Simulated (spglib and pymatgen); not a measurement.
CaTiO₃ structure problem

Space group R-3, hexagonal axes (No. 148); a = 5.3410 Å, b = 5.3410 Å, c = 15.1737 Å, α = 90.00°, β = 90.00°, γ = 120.00°

| atom | site | symmetry | x | y | z |
|---|---|---|---|---|---|
| Ca | 6c | 3. | 0.0000 | 0.0000 | 0.3633 |
| Ti | 6c | 3. | 0.0000 | 0.0000 | 0.1492 |
| O | 18f | 1 | 0.3236 | 0.0554 | 0.2416 |

Task: Which reflections appear in the electron diffraction pattern down [1 -1 0]?

Result: one of each Friedel pair, out to 0.88 1/Å (kinematic intensities, thin crystal, no double diffraction; above 0.5 % of the strongest):

```json
[
 {"hkl": "003", "g (1/Å)": "0.198", "d (Å)": "5.058", "I (%)": "5.8"},
 {"hkl": "110", "g (1/Å)": "0.374", "d (Å)": "2.671", "I (%)": "100"},
 {"hkl": "113", "g (1/Å)": "0.423", "d (Å)": "2.362", "I (%)": "26"},
 {"hkl": "1 1 -3", "g (1/Å)": "0.423", "d (Å)": "2.362", "I (%)": "34"},
 {"hkl": "116", "g (1/Å)": "0.545", "d (Å)": "1.836", "I (%)": "47"},
 {"hkl": "1 1 -6", "g (1/Å)": "0.545", "d (Å)": "1.836", "I (%)": "94"},
 {"hkl": "119", "g (1/Å)": "0.701", "d (Å)": "1.426", "I (%)": "42"},
 {"hkl": "220", "g (1/Å)": "0.749", "d (Å)": "1.335", "I (%)": "33"},
 {"hkl": "223", "g (1/Å)": "0.775", "d (Å)": "1.291", "I (%)": "6.1"},
 {"hkl": "2 2 -3", "g (1/Å)": "0.775", "d (Å)": "1.291", "I (%)": "2.7"},
 {"hkl": "0 0 12", "g (1/Å)": "0.791", "d (Å)": "1.264", "I (%)": "5.3"},
 {"hkl": "226", "g (1/Å)": "0.847", "d (Å)": "1.181", "I (%)": "20"},
 {"hkl": "2 2 -6", "g (1/Å)": "0.847", "d (Å)": "1.181", "I (%)": "11"},
 {"hkl": "1 1 -12", "g (1/Å)": "0.875", "d (Å)": "1.143", "I (%)": "14"}
]
```

Coordinates from mp-754701 of the Materials Project (computed, not measured). Worked out with spglib and pymatgen to 0.01 Å.
